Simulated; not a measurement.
Input and output of a self-consistent single point for FePt (P4mm, 2 atoms in the cell) (unnamed code).

Method: PBE, norm-conserving files (source: dft) (plane waves; the unnamed code).

```
CELL_PARAMETERS angstrom
      2.73360     0.00000     0.00000
      0.00000     2.73360     0.00000
      0.00000     0.00000     3.72855
ATOMIC_POSITIONS crystal
  Fe 0.00000 0.00000 0.01341
  Pt 0.50000 0.50000 0.50000
```
Moments meant for the start (each program seeds them in its own way; μB, in the order of the atoms Fe Pt): 3.0 0.0.

Reference input (self-consistent single point, DFT, PBE, plane waves, default PAW files): basis.ecutwfc = 420 eV; kpoints.mp_grid.grid = 10 10 8; hamiltonian.xc = pbe; hamiltonian.pseudopotentials = {kind: paw} (the program's default PAW files); magnetization.spin_polarized = true; scf.occupations.method = gaussian; scf.occupations.width = 0.1 eV. This run's input differs from it in these lines:

Input for the unnamed code:
```diff
@@ -9,3 +9,3 @@
 basis:
-  ecutwfc: 420.0 eV
+  ecutwfc: 855.0 eV
 kpoints:
@@ -14,3 +14,3 @@
   xc: pbe
-  pseudopotentials: { kind: paw }
+  pseudopotentials: { kind: nc, source: dft }
 magnetization:
```

Log, with long lists cut:

```
SCF iter   1: F=—  HF=-7090.393863 eV  |F-HF|=—  |Δ(HF+E_count)|=         —  Δρ=2.08e-1 (↑1.18e-1 ↓2.08e-1)  dr2=2.95e1  dr2_m=2.95e0  M=1.676 μB ∫|m|=1.741 μB  β_m=0.30  ethr=3.10e-3  ⟨swp⟩=5.3  Hψ=19278  notcnv=0
all-band conjugate gradients solve this SCF's bands
preconditioner: auto → none
   [... lines left out ...]
iter 11 met the thresholds in force, and the SCF goes on: an eigenvalue changes by 1.16 meV, over its tolerance of 0.50 meV (output.eigenvalues, Limitations)
SCF iter  11: F=-7088.398920 eV  HF=-7088.398920 eV  |F-HF|=3.77e-8  |Δ(HF+E_count)|=   8.30e-8  Δρ=1.36e-5 (↑8.94e-6 ↓1.36e-5)  dr2=5.25e-8  dr2_m=2.09e-8  M=3.358 μB ∫|m|=3.519 μB  β_m=0.71  ethr=2.94e-10  ⟨swp⟩=8.1  Hψ=19905  notcnv=0
SCF iter  12: F=-7088.398920 eV  HF=-7088.398920 eV  |F-HF|=3.33e-10  |Δ(HF+E_count)|=   7.33e-9  Δρ=2.54e-6 (↑2.35e-6 ↓2.54e-6)  dr2=5.10e-10  dr2_m=1.22e-9  M=3.358 μB ∫|m|=3.519 μB  ethr=1.55e-10  ⟨swp⟩=2.1  Hψ=14522  notcnv=0
SCF 1 converged in 12 iterations: F = -7088.398920 eV  dr2 = 5.10e-10
an eigenvalue changed by more than its tolerance at an iteration that met the thresholds in force, so the SCF went on 1 time …
Magnetization: 3.3580 μB (18.6790 up, 15.3210 down)
Absolute magnetization: 3.5190 μB (∫|ρ↑−ρ↓|)
Spin contamination: 0.0825 ħ² per cell (⟨S²⟩ above its minimum at these occupations)
Per-site moments (μB) at R_I (Å): [(2.9910904588744986, 1.0935435513279532), (0.41987750162284143, 1.0935435513279532)]
Free energy (F): -7088.398920 eV
Internal energy: -7088.392850 eV  (E = F + TS)
E sigma→0 (E₀):  -7088.395885 eV
Entropy (-TS):   -0.006071 eV (-3.035 meV/atom)
Fermi energy:    20.433304 eV
--- Forces (eV/Å), atoms counted from 1 ---
  atom   1  Fe    -0.00000000     0.00000000    -0.44696464
  atom   2  Pt     0.00000000     0.00000000     0.44699629
--- Stress (GPa, compression-positive) ---
        1.624642      -0.000000       0.000000
       -0.000000       1.624642      -0.000000
        0.000000      -0.000000       1.768121
  P = ⅓ Tr σ = 1.6725 GPa (16.725 kbar)
  The stress holds the Pulay correction. Without it, at fixed plane waves, as pw.x and ABINIT print it: P = -59.3824 GPa
```

The run converged in 12 iterations. Against the reference run the pressure goes from 2.07 to 1.67 GPa, the largest force moves little (0.439 to 0.447 eV/Å) and the size of the net moment stays at 1.68 μB/atom.

The starting cell has typed, rounded lattice constants, without a prior relaxation at this level. Its lattice was rescaled by up to half a per cent. One atom was moved a little off its site on purpose. The magnetic order is the one reached from the typed start; others were not searched systematically. The unnamed code's pressure includes its estimate of the finite-basis (Pulay) stress. Without the estimate this run gives -59.38 GPa. The cutoff lies below the one recommended for these files.
